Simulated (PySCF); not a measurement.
Gas-phase reaction: 3 SiBr₂ + 6 H = SiBr₄ + 2 SiH₃Br

Computed with PySCF (xtb for GFN2) and rigid-rotor harmonic-oscillator thermochemistry at 1 bar. 'Table' is the NASA 1993 thermochemical table (part measured, part estimated). † marks an energy on the PBE0/def2-TZVP geometry and frequencies; other levels use their own. MP2 freezes the core. 6-31G* has spherical d functions here. Open shells (unrestricted): H (multiplicity 2); the rest are closed-shell singlets. GFN2 has no spin-polarisation term. B3LYP is the form with VWN-RPA correlation. Br: all electrons, no relativistic terms. MP2 isn't extrapolated to the basis-set limit. The table's entry may be an old estimate for SiBr₂, SiBr₄, SiH₃Br (not checked at source).

```csv
level,"ΔH°(298 K), kJ"
table,-1723.0
B3LYP/6-31G*,-1661.3
B3LYP/def2-TZVP†,-1679.9
GFN2-xTB,[?]
M06-2X/def2-TZVP†,[?]
MP2/def2-SVP†,-1624.7
MP2/def2-TZVPP†,-1695.5
PBE/def2-SVP,-1600.0
PBE0/def2-SVP†,[?]
PBE0/def2-TZVP,-1672.1
r2SCAN/def2-TZVP†,[?]
ωB97M-V/def2-TZVP†,-1701.4
```

Fill in the missing entries.


- GFN2-xTB, ΔH°(298 K), kJ: -2039.8
- M06-2X/def2-TZVP†, ΔH°(298 K), kJ: -1678.8
- PBE0/def2-SVP†, ΔH°(298 K), kJ: -1657.2
- r2SCAN/def2-TZVP†, ΔH°(298 K), kJ: -1719.7
